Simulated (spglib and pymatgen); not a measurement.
## MnFeBiO5 in Pbam

```cif
data_Bi4Fe4Mn4O20
_chemical_formula_sum 'Mn4 Fe4 Bi4 O20'
_space_group_name_H-M_alt 'Pbam'
_space_group_IT_number 55
_space_group_name_Hall '-P 2 2ab'
_cell_length_a 7.59124
_cell_length_b 8.66832
_cell_length_c 5.97601
_cell_angle_alpha 90.000
_cell_angle_beta 90.000
_cell_angle_gamma 90.000
loop_
_atom_site_label
_atom_site_type_symbol
_atom_site_symmetry_multiplicity
_atom_site_Wyckoff_symbol
_atom_site_fract_x
_atom_site_fract_y
_atom_site_fract_z
_atom_site_occupancy
Mn1 Mn 4 h 0.39622 0.35468 0.50000 1
Fe1 Fe 4 f 0.00000 0.50000 0.25648 1
Bi1 Bi 4 g 0.16115 0.17000 0.00000 1
O1 O 4 h 0.15638 0.41934 0.50000 1
O2 O 4 g 0.16253 0.44392 0.00000 1
O3 O 8 i 0.38248 0.20762 0.25564 1
O4 O 4 e 0.00000 0.00000 0.28996 1
```

Problem. Decompose the zone-centre vibrations into irreducible representations and say which are IR or Raman active.

Solution. Point group mmm, 32 atoms in the primitive cell, 96 modes. Γ = 13Ag + 13B1g + 11B2g + 11B3g + 9Au + 9B1u + 15B2u + 15B3u. Acoustic: B1u + B2u + B3u. IR active: 8B1u + 14B2u + 14B3u. Raman active: 13Ag + 13B1g + 11B2g + 11B3g. Silent: 9Au. (Labels as in phonopy's character tables, standard setting.)

Problem. Can this crystal be polar, piezoelectric or chiral, and how many independent tensor components has it?

Solution. 
```
Item                                                                                   Result
------------------------  -------------------------------------------------------------------
Point group                                                                               mmm
Centre of inversion                                                                       yes
Chiral (Sohncke) group                                                                     no
Spontaneous polarisation                                                            forbidden
Dielectric tensor                                       3 independent; non-zero ε11, ε22, ε33
Piezoelectric tensor                                                                 all zero
Elastic tensor            9 independent; non-zero C11, C12, C13, C22, C23, C33, C44, C55, C66
```

(Cartesian frame: a along x, b in the xy plane; Voigt indices.)

The structure is the DFT-relaxed one (GGA, GGA+U or r2SCAN) of Materials Project entry mp-616515. (spglib and pymatgen; tolerance 0.01 Å.)
